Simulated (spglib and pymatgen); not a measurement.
Input:

```cif
data_AsYb
_chemical_formula_sum 'Yb1 As1'
_space_group_name_H-M_alt 'P 1'
_space_group_IT_number 1
_cell_length_a 4.22158
_cell_length_b 4.22158
_cell_length_c 4.22158
_cell_angle_alpha 60.000
_cell_angle_beta 60.000
_cell_angle_gamma 60.000
loop_
_space_group_symop_operation_xyz
  'x, y, z'
loop_
_atom_site_label
_atom_site_type_symbol
_atom_site_fract_x
_atom_site_fract_y
_atom_site_fract_z
_atom_site_occupancy
Yb1 Yb 0.50000 0.50000 0.50000 1
As1 As 0.00000 0.00000 0.00000 1
```

### Question
Determine the space group and list the independent atoms.

### Answer
Cubic, point group m-3m, Pearson symbol cF8, rock salt structure; the primitive cell holds 2 atoms. Sites, in one of the equivalent choices of origin:

Space group Fm-3m (No. 225); a = b = c = 5.970 Å, α = β = γ = 90.00°

```csv
atom,site,symmetry,x,y,z
Yb,4b,m-3m,0.5000,0.5000,0.5000
As,4a,m-3m,0.0000,0.0000,0.0000
```

Coordinates from mp-600 of the Materials Project (computed, not measured). (spglib and pymatgen; tolerance 0.01 Å.)
